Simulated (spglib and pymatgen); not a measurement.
```cif
data_I20K8Pr4
_chemical_formula_sum 'K8 Pr4 I20'
_space_group_name_H-M_alt 'Pnma'
_space_group_IT_number 62
_space_group_name_Hall '-P 2ac 2n'
_cell_length_a 14.43493
_cell_length_b 9.90949
_cell_length_c 9.20568
_cell_angle_alpha 90.000
_cell_angle_beta 90.000
_cell_angle_gamma 90.000
loop_
_atom_site_label
_atom_site_type_symbol
_atom_site_symmetry_multiplicity
_atom_site_Wyckoff_symbol
_atom_site_fract_x
_atom_site_fract_y
_atom_site_fract_z
_atom_site_occupancy
K1 K 8 d 0.17276 0.00511 0.93597 1
Pr1 Pr 4 c 0.00618 0.25000 0.41825 1
I1 I 4 c 0.00558 0.25000 0.06479 1
I2 I 8 d 0.07552 0.54631 0.32833 1
I3 I 4 c 0.29053 0.25000 0.15979 1
I4 I 4 c 0.18597 0.25000 0.62393 1
```

**Question.** With the formal charges K +1, Pr +3, I -1, give the electrostatic site potentials and the Ewald energy per formula unit.

**Answer.** Ewald energy -54.02 eV per K2PrI5 (-5212 kJ/mol). Potentials: K (8d) -7.94 V, Pr (4c) -18.07 V, I (4c at 0.006, 0.250, 0.065) 6.68 V, I (8d) 8.22 V, I (4c at 0.291, 0.250, 0.160) 7.71 V, I (4c at 0.186, 0.250, 0.624) 7.12 V (zero of potential: the cell average). This is the point-charge term alone, without repulsion, polarisation or covalency.

The structure is the DFT-relaxed one (GGA, GGA+U or r2SCAN) of Materials Project entry mp-28277. Analysis: spglib and pymatgen, 0.01 Å.
